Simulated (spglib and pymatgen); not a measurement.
YNiSn: orthorhombic, a = 7.1423 Å, b = 4.4548 Å, c = 7.6387 Å, α = 90.00°, β = 90.00°, γ = 90.00°.

Task: Compute d for (-2 3 2) and (0 -1 2) and their interplanar angle.

Result: d(-2 3 2) = 1.290 Å, d(0 -1 2) = 2.900 Å, angle between normals 108.0°; both lie in the zone [421].

Task: Give the spacings of the planes (-1 -1 3) and (2 3 -2) and the angle between them.

Result: d(-1 -1 3) = 2.112 Å, d(2 3 -2) = 1.290 Å, angle between normals 143.0°; both lie in the zone [-7 4 -1].

Task: Compute d for (1 1 -1) and (-1 3 0) and their interplanar angle.

Result: d(1 1 -1) = 3.388 Å, d(-1 3 0) = 1.454 Å, angle between normals 49.6°; both lie in the zone [314].

Structure: Materials Project mp-22617, relaxed with DFT. By spglib and pymatgen, symprec 0.01 Å.
